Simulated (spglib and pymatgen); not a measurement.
LuSF: one structure

Space group R-3m, hexagonal axes (No. 166); a = 3.926 Å, b = 3.926 Å, c = 24.566 Å, α = 90.00°, β = 90.00°, γ = 120.00°

| atom | site | symmetry | x | y | z |
|---|---|---|---|---|---|
| Lu | 3a | -3m | 0.0000 | 0.0000 | 0.0000 |
| Lu | 3b | -3m | 0.0000 | 0.0000 | 0.5000 |
| S | 6c | 3m | 0.0000 | 0.0000 | 0.3911 |
| F | 6c | 3m | 0.0000 | 0.0000 | 0.1676 |

Question: List the strongest reflections for Cu Kα radiation (λ = 1.54184 Å).

Answer: Simulated powder pattern, Cu Kα, λ = 1.54184 Å (kinematic, ideal powder, no thermal factors, no anomalous dispersion; the 30 strongest lines at most, above 1 %, up to 2θ = 90°):

```csv
2θ (°),d (Å),I/Imax (%),hkl
21.71,4.094,60,(0006)
26.47,3.368,1.0,(1 0 -1 1)
27.22,3.277,100,(0 1 -1 2)
30.04,2.974,48,(1 0 -1 4)
32.01,2.796,4.1,(0 1 -1 5)
32.81,2.730,2.0,(0009)
39.55,2.279,46,(0 1 -1 8)
44.24,2.047,11,(0 0 0 12)
45.56,1.991,33,(1 0 -1 10)
46.25,1.963,42,(1 1 -2 0)
51.64,1.770,38,(1 1 -2 6)
54.49,1.684,16,(2 0 -2 2)
56.14,1.638,9.4,(0 2 -2 4)
57.86,1.594,1.8,(1 1 -2 9)
59.26,1.559,7.7,(0 1 -1 14)
62.44,1.487,12,(2 0 -2 8)
65.93,1.417,19,(1 1 -2 12)
66.86,1.399,8.0,(1 0 -1 16)
66.94,1.398,11,(0 2 -2 10)
68.79,1.365,4.2,(0 0 0 18)
74.20,1.278,13,(1 2 -3 2)
75.60,1.258,8.1,(2 1 -3 4)
78.31,1.221,3.5,(2 0 -2 14)
81.14,1.185,12,(1 2 -3 8)
83.72,1.155,5.1,(0 1 -1 20)
85.16,1.139,4.3,(0 2 -2 16)
85.23,1.139,11,(2 1 -3 10)
85.73,1.133,7.1,(3 0 -3 0)
86.94,1.121,14,(1 1 -2 18)
89.79,1.092,8.1,(3 0 -3 6)+(0 3 -3 6)
```

Coordinates from mp-555850 of the Materials Project (computed, not measured). By spglib and pymatgen, symprec 0.01 Å.
